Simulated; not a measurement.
Bond stretch in AlB, lowest triplet found (which spin is the ground state isn't settled by this scan).

Levels: CASSCF(6,8)/aug-cc-pVDZ.

The active space was taken from AVAS on the full valence shells. The lowest solution found at each distance is kept, so the active orbitals can change their character along the curve. Natural occupation numbers of the active orbitals:

```json
[
 {"R / Å": "1.48", "occupations": "1.96 1.76 0.99 0.99 0.21 0.04 0.04 0.02"},
 {"R / Å": "1.60", "occupations": "1.96 1.75 0.98 0.98 0.22 0.04 0.04 0.02"},
 {"R / Å": "1.70", "occupations": "1.96 1.76 0.98 0.98 0.21 0.04 0.04 0.02"},
 {"R / Å": "1.78", "occupations": "1.96 1.76 0.98 0.98 0.21 0.05 0.05 0.02"},
 {"R / Å": "1.88", "occupations": "1.96 1.77 0.98 0.98 0.20 0.05 0.05 0.02"},
 {"R / Å": "1.95", "occupations": "1.96 1.78 0.98 0.98 0.19 0.05 0.05 0.02"},
 {"R / Å": "2.02", "occupations": "1.96 1.79 0.97 0.97 0.18 0.05 0.05 0.02"},
 {"R / Å": "2.08", "occupations": "1.95 1.79 0.97 0.97 0.17 0.06 0.06 0.02"},
 {"R / Å": "2.15", "occupations": "1.95 1.80 0.97 0.97 0.16 0.06 0.06 0.03"},
 {"R / Å": "2.20", "occupations": "1.95 1.81 0.97 0.97 0.16 0.06 0.06 0.03"}
]
```

The scan ran from 1.48 to 6.98 Å; beyond the distances shown full CI changes its symmetry label.
